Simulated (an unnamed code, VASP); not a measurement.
# AsN in two plane-wave programs, part 2 of 2

Aim: how closely do two programs agree when they are given the same cell, functional and k mesh? The cell is invented: As first built, before any earlier steps moved the atoms: it takes the AsP structure with some of its atoms replaced by other elements, volume scaled by an estimate. It may not be a known or stable phase. The cell comes out of the VASP series on this material, whose earlier steps may have relaxed, scaled or displaced it; both programs get it as it stands.

VASP 6.6.1 and the unnamed code.

So far. Step 2 (VASP: band structure, HSEsol): Spin-orbit coupling is off here; it would split degenerate levels, and it lifts a valence top of As p states by about 0.1 eV.

## Step 3: unnamed code: band structure, HSEsol

Level of this step: the unnamed code beside VASP: Kohn-Sham DFT, plane waves, HSEsol (unnamed code).

The unnamed code runs on its default PAW (the set named soft_2) files.

The same cell, functional, mesh and smearing now go to the unnamed code, which takes its cutoff from its data sets.

The input, input.yaml:

```yaml
crystal:
  lattice:
    - [1.5114398648, 0.8726303735, 3.7032867518]
    - [-1.5114398648, 0.8726303735, 3.7032867518]
    - [0.0, -1.745260747, 3.7032867518]
  atoms:
    - { symbol: As, position: [0.2095845238, 0.2095845238, 0.2095845238] }
    - { symbol: "N", position: [0.7904154762, 0.7904154762, 0.7904154762] }
hamiltonian:
  xc:
    exchange: hjs_pbesol
    correlation: pbesol
    exx: { coeff: 0.25, omega: 0.2 }
  pseudopotentials: { kind: paw }
kpoints:
  mp_grid: { grid: [5, 5, 5] }
  band_path:
    path:
      - [0.0, 0.0, 0.0]
      - [0.4, 0.0, 0.0]
      - [0.5, 0.0, 0.0]
      - [0.5, 0.12221, -0.12221]
      - [0.67779, 0.5, 0.32221]
      - [0.55926, 0.5, 0.44074]
      - [0.4, 0.4, 0.4]
      - [0.0, 0.0, 0.0]
      - [0.28147, 0.0, -0.28147]
      - [0.55926, 0.44074, 0.0]
      - [0.55926, 0.55926, 0.08147]
      - [0.61853, 0.61853, 0.26295]
      - [0.5, 0.0, 0.0]
      - [0.79632, 0.35184, 0.35184]
    npoints: 1
scf:
  occupations: { method: gaussian, width: 0.02 }
  n_extra_bands: 7
output:
  forces: true
  stress: true
  eigenvalues: true
```

Run with:

```sh
dft run input.yaml --threads 4 --pin off --max-ram 9216MiB --backend cpu --events-out ev --progress --plain --runs-dir out
```

Numbers of over 12 decimals in the logs are rounded to 6 here.

Log:

```text
Warning: output.stress: scf.convergence.dr2_threshold = 1e-7 eV (the SCF's general default) is looser than the 2e-10 eV advised for a printed stress (1e-10 eV for each atom of the cell: 2). What an SCF threshold leaves in a stress goes as its square root, and in the free energy as the threshold itself, and one threshold admits the most on a small cell: [figures from the program's tests cut] Set scf.convergence.dr2_threshold to 2e-10 eV or tighter. The threshold is an SCF's pass mark: one that does not reach it within its budget of iterations ends unconverged, or closes short of it on a stop that the run arms, and scf.convergence.dr2_threshold's page says what that costs each kind of run
Warning: output.stress: scf.exx.energy_threshold = 1e-6 eV is looser than the 2e-8 eV advised for a stress under a hybrid functional (1e-8 eV for each atom of the cell: 2). Every SCF of the exchange loop can meet its threshold on dr2 while the loop round them stops early: no threshold on dr2 bounds what that leaves in the stress. Set scf.exx.energy_threshold to 2e-8 eV or tighter. The threshold is the loop's pass mark: a loop that does not reach it within its budget of cycles ends unconverged, and scf.exx.energy_threshold's page has the law
scf.n_extra_bands = 7 over 10 filled bands (N_el = 20.0): the run solves 17 bands
Engine: dft, aarch64-unknown-linux-gnu
Pseudopotentials: kind: paw
Pseudopotential: As, paw, valence charge 15, recommended cutoff 420 eV (normal), As.paw
Pseudopotential: N, paw, valence charge 5, recommended cutoff 420 eV (normal), N.paw
Functional definition: unnamed
  parameter a_1 = 0.25
  parameter omega_1 = 0.2/angstrom
  exchange = pbe_x(mu = 0.123457) + (-a_1)*hjs_pbesol_x_sr(omega_1) + a_1*exact_x_sr(omega_1)
  correlation = pbe_c(beta = 0.046)
Crystal: 2 atoms, lattice volume = 29.306 Å³
Basis set: ecut = 420 eV, 559 PW (Γ), exchange–correlation on 60×60×60 points (8 copies of the dense FFT grid, shifted against one another)
Bands: 17, of which v1, the nominal top of the filled ones, is band 10 counted from 1 (9 counted from 0)
Symmetry: 6 space group operations
Space group: R3m (ITA 160), of the structure as read, at distance tolerance 3.1e-5 Å
k-points: 19 of 125 (time reversal used)
Non-local potential: As, projectors of the file, l = 0: 2, l = 1: 2, l = 2: 3, l = 3: 1
Non-local potential: N, projectors of the file, l = 0: 2, l = 1: 2, l = 2: 1
PAW form: soft (Blöchl's): semilocal exchange-correlation on the pseudo side does not see the compensation charge
PAW frozen core: As, regenerated for the run's functional, and the local potential with it (the file was generated under x = pbe(κ = 0.804, μ = 0.219515), c = pbe(β = 0.066725))
PAW frozen core: N, regenerated for the run's functional, and the local potential with it (the file was generated under x = pbe(κ = 0.804, μ = 0.219515), c = pbe(β = 0.066725))
PAW one-centre angular grid: As, 590 points (default); XC on 64 Gauss nodes
PAW one-centre angular grid: N, 110 points (default); XC on 64 Gauss nodes
Initial density: superposition of atomic densities (neutral atoms: chi_scale 0, normalization atom), corrected by the library's trained network
Initial wavefunctions: pseudopotential atomic-orbital guess
Functional: x = pbesol(κ = 0.804, μ = 0.123457), c = pbesol(β = 0.046), warm-up for x = hjs_pbesol + 0.25 (exact − hjs_pbesol) at short range (ω = 0.2 Å⁻¹), c = pbesol(β = 0.046)
SCF iter   1: F=—  HF=-5190.350214 eV  |F-HF|=—  |Δ(HF+E_count)|=         —  Δρ=9.81e-3  dr2=3.08e-2  ethr=1.77e-3  ⟨swp⟩=8.7  Hψ=1496  notcnv=0
preconditioner: auto → none  [insulator: Δε(μ)=0.070 eV  Ē_g=16.465 eV  σ=0.020 eV  W_gap=0.99  n_scr=8 (ndim 8)  ℏωp=21.7 eV  f_vac=0.016  D(μ)=0.26/eV (n_scr^D=0)]
SCF iter   2: F=—  HF=-5190.349072 eV  |F-HF|=—  |Δ(HF+E_count)|=   1.14e-3  Δρ=8.72e-3  dr2=2.72e-2  ethr=1.54e-4  ⟨swp⟩=3.7  Hψ=866  notcnv=0  defer=3
iter 3 solved again at ethr=1.18e-6 eV; its pass at ethr=1.36e-4 eV (dr2=2.36e-4 eV) is discarded
SCF iter   3: F=—  HF=-5190.343187 eV  |F-HF|=—  |Δ(HF+E_count)|=   5.88e-3  Δρ=1.40e-3  dr2=2.51e-4  ethr=1.18e-6  ⟨swp⟩=3.4  Hψ=1439  notcnv=0  defer=2
SCF iter   4: F=—  HF=-5190.343265 eV  |F-HF|=—  |Δ(HF+E_count)|=   7.77e-5  Δρ=5.18e-4  dr2=2.31e-5  ethr=1.18e-6  ⟨swp⟩=2.7  Hψ=538  notcnv=0  defer=1
SCF iter   5: F=-5190.343294 eV  HF=-5190.343294 eV  |F-HF|=1.59e-7  |Δ(HF+E_count)|=   2.89e-5  Δρ=4.62e-5  dr2=3.09e-7  ethr=1.15e-7  ⟨swp⟩=3.1  Hψ=600  notcnv=0  defer=1
SCF 1 stopped early in 5 iterations: F = -5190.343294 eV  dr2 = 3.09e-7
  greatest PAW one-centre occupation: 0.999 electrons in one spin orbital (limit 2), on the As atom at site 0 (counted from 0), in its partial waves of l = 2
Initial density: handed on by an earlier stage of this run
Initial wavefunctions: those handed on with the density
Functional: x = hjs_pbesol + 0.25 (exact − hjs_pbesol) at short range (ω = 0.2 Å⁻¹), c = pbesol(β = 0.046)
[...]
SCF iter   4: F=—  HF=-5204.964926 eV  |F-HF|=—  |Δ(HF+E_count)|=   8.38e-3  Δρ=2.06e-3  dr2=1.05e-3  ethr=1.54e-8  ⟨swp⟩=5.0  Hψ=1222  notcnv=0
[...]
SCF 2 stopped early in 7 iterations: F = -5204.964822 eV  dr2 = 1.42e-6
  Residual-converged pass: ⟨swp⟩=4.0  Hψ=746  notcnv=0  max |occ|·‖R‖ = 6.5e-6 eV (tolerance 6.7e-6 eV)  dr2=1.43e-6  dr2_onsite=9.33e-8  max |Δocc| = 1.3e-205
hybrid outer 1: dexx = +1.004e-2 eV, tail = 8.14e-5 eV
Exchange kernel: α = 0.2500, screened, ω = 0.2000 Å⁻¹, Wigner–Seitz truncation, v(0) = 1106.9796 eV·Å³, q-mesh 5×5×5, nearest image of the exchange supercell L = 15.11 Å, pair-density grid 18×18×18, without the augmentation charges, whose exchange is taken in its separable form by FFT convolution over the k-point mesh (sized by the pseudopotential files, 18×18×30 at the most), smooth part of the exact exchange by density-matrix convolution
Frozen-core exchange: fock
[...]
preconditioner: auto → none  [insulator: Δε(μ)=0.857 eV  Ē_g=18.522 eV  σ=0.020 eV  W_gap=1.00  n_scr=8 (ndim 8)  ℏωp=21.7 eV  f_vac=0.016  D(μ)=0.00/eV (n_scr^D=0)]
SCF iter   2: F=—  HF=-5204.964995 eV  |F-HF|=—  |Δ(HF+E_count)|=   7.65e-7  Δρ=2.80e-5  dr2=2.57e-7  ethr=7.56e-9  ⟨swp⟩=4.0  Hψ=808  notcnv=0
SCF iter   3: F=—  HF=-5204.964996 eV  |F-HF|=—  |Δ(HF+E_count)|=   7.54e-7  Δρ=1.60e-5  dr2=6.66e-8  ethr=4.02e-10  ⟨swp⟩=4.0  Hψ=797  notcnv=0
SCF iter   4: F=—  HF=-5204.964996 eV  |F-HF|=—  |Δ(HF+E_count)|=   1.07e-8  Δρ=2.35e-6  dr2=5.96e-9  ethr=2.01e-10  ⟨swp⟩=2.2  Hψ=556  notcnv=0
SCF iter   5: F=—  HF=-5204.964996 eV  |F-HF|=—  |Δ(HF+E_count)|=   2.10e-8  Δρ=3.34e-6  dr2=3.76e-9  ethr=5.48e-12  ⟨swp⟩=3.4  Hψ=842  notcnv=0  defer=1
SCF iter   6: F=—  HF=-5204.964996 eV  |F-HF|=—  |Δ(HF+E_count)|=   2.30e-9  Δρ=9.76e-7  dr2=3.14e-10  ethr=5.48e-12  ⟨swp⟩=3.0  Hψ=690  notcnv=0
SCF iter   7: F=—  HF=-5204.964996 eV  |F-HF|=—  |Δ(HF+E_count)|=  3.91e-10  Δρ=1.03e-7  dr2=2.24e-10  ethr=1.00e-12  ⟨swp⟩=3.0  Hψ=645  notcnv=0
SCF iter   8: F=-5204.964996 eV  HF=-5204.964996 eV  |F-HF|=6.18e-11  |Δ(HF+E_count)|=   1.16e-9  Δρ=7.87e-7  dr2=9.03e-11  ethr=1.00e-12  ⟨swp⟩=3.0  Hψ=699  notcnv=0
SCF 3 converged in 8 iterations: F = -5204.964996 eV  dr2 = 9.03e-11
  Residual-converged pass: ⟨swp⟩=2.7  Hψ=533  notcnv=0  max |occ|·‖R‖ = 2.6e-7 eV (tolerance 2.7e-7 eV)  dr2=9.03e-11  dr2_onsite=2.51e-11  max |Δocc| = 4.3e-209
hybrid outer 2: dexx = +1.059e-6 eV, tail = 3.88e-8 eV, Δε = 1.89e-3 eV (about 7.33e-5 eV left of the loop's levels), ΔF = 5.55e-3 eV/Å (tail 1.14e-3)
Exchange kernel: α = 0.2500, screened, ω = 0.2000 Å⁻¹, Wigner–Seitz truncation, v(0) = 1106.9796 eV·Å³, q-mesh 5×5×5, nearest image of the exchange supercell L = 15.11 Å, pair-density grid 18×18×18, without the augmentation charges, whose exchange is taken in its separable form by FFT convolution over the k-point mesh (sized by the pseudopotential files, 18×18×30 at the most), smooth part of the exact exchange by density-matrix convolution
Frozen-core exchange: fock
SCF iter   1: F=—  HF=-5204.964996 eV  |F-HF|=—  |Δ(HF+E_count)|=         —  Δρ=3.09e-6  dr2=1.18e-9  ethr=9.70e-10  ⟨swp⟩=4.1  Hψ=707  notcnv=0
preconditioner: auto → none  [insulator: Δε(μ)=0.857 eV  Ē_g=18.523 eV  σ=0.020 eV  W_gap=1.00  n_scr=8 (ndim 8)  ℏωp=21.7 eV  f_vac=0.016  D(μ)=0.00/eV (n_scr^D=0)]
SCF iter   2: F=—  HF=-5204.964996 eV  |F-HF|=—  |Δ(HF+E_count)|=  2.64e-11  Δρ=8.08e-7  dr2=1.77e-10  ethr=5.18e-12  ⟨swp⟩=4.0  Hψ=792  notcnv=0
SCF iter   3: F=-5204.964996 eV  HF=-5204.964996 eV  |F-HF|=4.91e-11  |Δ(HF+E_count)|=  4.58e-10  Δρ=4.64e-7  dr2=5.28e-11  ethr=1.00e-12  ⟨swp⟩=3.0  Hψ=669  notcnv=0
SCF 4 converged in 3 iterations: F = -5204.964996 eV  dr2 = 5.28e-11
  Residual-converged pass: ⟨swp⟩=2.8  Hψ=545  notcnv=0  max |occ|·‖R‖ = 2.6e-7 eV (tolerance 2.7e-7 eV)  dr2=5.26e-11  dr2_onsite=2.34e-11  max |Δocc| = 2.4e-210
hybrid outer 3: dexx = +5.271e-10 eV, tail = 1.64e-10 eV, Δε = 3.68e-5 eV (about 4.42e-6 eV left of the loop's levels), ΔF = 5.72e-4 eV/Å (tail 1.20e-4)
NSCF: frozen V_eff on 14 k-points
hybrid SCF converged: 3 outer / 18 inner (+5 warm-up), last move |dexx| = 5.27e-10 eV, tail = 1.64e-10 eV
Stability not checked: this state was not tested for a lower state beside it, because the functional holds exact exchange (a hybrid, or Hartree-Fock), whose exchange loop this test does not read (fock_operator; see scf.lower_state_search)
Free energy (F): -5204.964996 eV
Frozen-core exchange: fock
Harris-Foulkes:  -5204.964996 eV  (|F-HF|=4.91e-11)
Internal energy: -5204.964996 eV  (E = F + TS)
E sigma→0 (E₀):  -5204.964996 eV
Fermi energy:    9.799349 eV
--- Per-component energies (eV) ---
  E_band       = -301.304897
  E_kinetic    = 228.449351
  E_local      = -1980.803638  (includes V_loc(G=0)·N_el)
  E_nonlocal   = -622.101356
  E_hartree    = 1033.233097
  E_xc         = -110.753272
  E_vxc        = -123.089395  (∫ρ·V_xc dr)
  E_exx        = -74.345871  (= α·E_x^exact, valence–valence)
  E_paw        = -1880.200382  (= ΣΔE_a)
  E_vpaw       = 278.465678  (= ΣTr[D̂ρ^β])
  E_aug_tail   = 0.000092  (compensation charges beyond the density's cutoff)
  E_ewald      = -1798.388030
  E_core_change = -0.054988  (= ΣΔE_core)
  E_smearing   = -0.000000  (= −TS)
  E_closure    = -0.000000  (closes the sum)
  Σ components = -5204.964996   (vs F -5204.964996, Δ=0.00e0)
--- Forces (eV/Å), atoms counted from 1 ---
  atom   1  As     0.00000000    -0.00000000    -0.95953392
  atom   2  N     -0.00000000     0.00000000     0.95956051
  max |Σ_I F_I| component: 2.66e-5 eV/Å
--- Stress (GPa, compression-positive) ---
      -10.430241      -0.000000      -0.000000
       -0.000000     -10.430241       0.000000
       -0.000000       0.000000      -3.264880
  P = ⅓ Tr σ = -8.0418 GPa (-80.418 kbar)
--- Band table (eV; the first three rows and the last of 19) ---
  k-point 0: bands = [... 6 lower, 0.8300, 5.8883, 6.2707, 6.2707, 12.2231, 15.5400, 15.5400, 20.5588, ... 3 higher]
  k-point 1: bands = [... 6 lower, 0.2540, 4.1123, 5.5413, 6.7472, 12.6485, 14.6971, 15.8837, 18.9750, ... 3 higher]
  k-point 2: bands = [... 6 lower, -2.6651, 4.0162, 4.6007, 7.8212, 10.2278, 14.0505, 15.6949, 19.4664, ... 3 higher]
  k-point 18: bands = [... 6 lower, -1.1469, 3.1381, 5.4825, 9.3709, 12.3414, 14.8211, 15.7893, 21.3321, ... 3 higher]
```

Wall time 22 s (4 threads of Arm Neoverse V2, shared host); peak memory 0.7 GiB; 79 s of CPU time.

Reading the cycles: dr2 is the Hartree energy of the density residual (eV), the measure of convergence; HF is the Harris–Foulkes estimate of the energy, which meets the free energy F at convergence.

## Step 4: Side by side

Known differences besides the PAW data sets themselves: exact exchange at q = 0 is treated differently, which shows on coarse meshes; VASP keeps PBE cores, the unnamed code makes them for the functional; the data sets hold 20 valence electrons in the unnamed code (default PAW (the set named soft_2) files) and 10 in VASP; the cutoff is 420 eV in the unnamed code and 520 eV in VASP; VASP takes a coarser grid for exact exchange (PRECFOCK = Fast). Total energies have different zeros and are not compared.

The two programs side by side:

| quantity | unnamed code | VASP | difference |
| --- | --- | --- | --- |
| gap over the path points (eV) | 0.238 | 0.230 | +0.008 |

Forces (eV/Å; atoms numbered as in POSCAR):

| atom | unnamed code x, y, z | VASP x, y, z |
| --- | --- | --- |
| As1 | 0.000, 0.000, -0.960 | 0.000, 0.000, -0.879 |
| N2 | 0.000, 0.000, 0.960 | 0.000, 0.000, 0.879 |

Levels at points of the path, from each program's valence-band top (eV; 4 filled, then empty):

| k (reciprocal lattice) | unnamed code | VASP |
| --- | --- | --- |
| 0.000 0.000 0.000 | -8.82 -3.76 -3.38 -3.38 2.58 5.89 5.89 | -8.80 -3.75 -3.39 -3.39 2.52 5.85 5.85 |
| 0.400 0.000 0.000 | -12.31 -5.63 -5.04 -1.82 0.58 4.41 6.05 | -12.35 -5.62 -5.07 -1.81 0.57 4.38 6.03 |
| 0.500 0.000 0.000 | -13.10 -5.41 -5.19 -1.75 0.24 4.15 5.97 | -13.13 -5.40 -5.21 -1.74 0.23 4.12 5.96 |
| 0.500 0.122 -0.122 | -12.80 -8.02 -4.67 -2.65 1.71 4.78 6.33 | -12.84 -8.04 -4.66 -2.63 1.71 4.78 6.29 |
| 0.678 0.500 0.322 | -10.94 -7.37 -5.91 -0.99 3.71 4.71 6.63 | -10.96 -7.38 -5.93 -0.98 3.69 4.68 6.61 |
| 0.559 0.500 0.441 | -11.08 -4.57 -3.65 0.00 2.56 4.82 5.70 | -11.06 -4.60 -3.67 0.00 2.53 4.79 5.66 |
| 0.400 0.400 0.400 | -11.05 -3.37 -3.37 -0.56 2.04 5.45 5.45 | -11.03 -3.39 -3.39 -0.57 2.01 5.41 5.41 |
| 0.000 0.000 0.000 | -8.82 -3.76 -3.38 -3.38 2.58 5.89 5.89 | -8.80 -3.75 -3.39 -3.39 2.52 5.85 5.85 |
| 0.281 0.000 -0.281 | -12.54 -8.00 -4.57 -2.77 1.87 4.29 6.59 | -12.58 -8.02 -4.56 -2.75 1.88 4.29 6.55 |
| 0.559 0.441 0.000 | -12.64 -7.01 -5.40 -3.96 2.73 6.27 6.35 | -12.68 -7.02 -5.39 -3.94 2.71 6.24 6.33 |

The forces differ by 47 meV/Å r.m.s., which is 9.2 % of the r.m.s. force of 0.51 eV/Å (both taken over all components). Among the levels compared (up to four filled and three empty ones at each point), filled levels agree within 45 meV and empty ones within 55 meV.

## Step 5: What moves the difference

The difference is large enough to ask for its cause, so further runs change the set-up of one program at a time, as the table lists.

| run | r.m.s. force difference (% of the r.m.s. force) |
| --- | --- |
| as above | 9.2 |
| cores kept as stored, as VASP does, whose cores stay as stored | 9.1 |
| norm-conserving potentials (cutoff 1143 eV) | 9.4 |

Wall times of the further runs, in the table's order: the unnamed code 21 s and the unnamed code 94 s, on 4 threads of Arm Neoverse V2, shared host.

## Step 6: Results

| Property | Result |
| --- | --- |
| r.m.s. force difference (band structure, HSEsol) | 9.2 % of the r.m.s. force |

In words: The r.m.s. force difference is 9.2 % of the r.m.s. force (band structure, HSEsol), beyond the 3 % picked in this series as the mark of a large difference. For band structure, HSEsol: no further run halves the r.m.s. force difference; only the unnamed code's side was varied. 1 further run on this material is not shown. Differences of this kind measure data sets and numerical settings, not the functional's error against experiment.

[Lines on the potential files, build, host, timing and source positions are cut from VASP's logs without a mark.]

[Logs are printed without paths, hosts, clocks, repeated set-up lines and the standing remarks that a program may print on its own settings, such as how far it seeks lower states.]

[Hosts, paths, dates, database ids (printed as entryN), source tags and the programs' standing remarks are cut or masked in the printed files.]
